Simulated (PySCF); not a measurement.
Homolysis of single bonds, series Al CH3-H. All species are isolated molecules in the gas phase. Strings in code marks are SMILES.

Level of theory: PBE-D3(BJ)/def2-TZVP // PBE0-D4/def2-TZVP (PySCF 2.14.0). 

| species | dipole moment (D) |
|---|---|
| whole molecule (`[CH3][AlH][CH3]`) | 0.71 |
| radical fragment (`[CH3][AlH]`) | 0.72 |
| radical fragment (`[AlH2]`) | 0.39 |
| whole molecule (`[AlH3]`) | 0.00 |
